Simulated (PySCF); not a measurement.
Gas-phase reaction: 2 GeF₃ + 3 H₂ = Ge₂H₆ + 3 F₂

Computed with PySCF and rigid-rotor harmonic-oscillator thermochemistry at 1 bar. † marks an energy on the PBE0/def2-TZVP geometry and frequencies; other levels use their own. MP2 freezes the core. Open shells (unrestricted): GeF₃ (multiplicity 2); the rest are closed-shell singlets. Ge: all electrons, no relativistic terms. GeF₃: computed as isolated molecules; such fragments, hydroxides, amides, oligomers or adducts are transient or little studied in the gas. MP2 isn't extrapolated to the basis-set limit.

PBE/def2-SVP gives ΔH°(298 K) = 1497 kJ.

Task: What do PBE/def2-TZVP†, MP2/def2-TZVPP†, M06-2X/def2-TZVP† give?

Result: PBE/def2-TZVP†: 1555 kJ; MP2/def2-TZVPP†: 1730 kJ; M06-2X/def2-TZVP†: 1791 kJ. For scale, ΔH°(298 K) is 1497 kJ at this level, 1632 kJ at ωB97M-V/def2-TZVP†, and runs from 1497 to 1832 kJ over the 19 levels computed († marks an energy on the PBE0/def2-TZVP geometry).
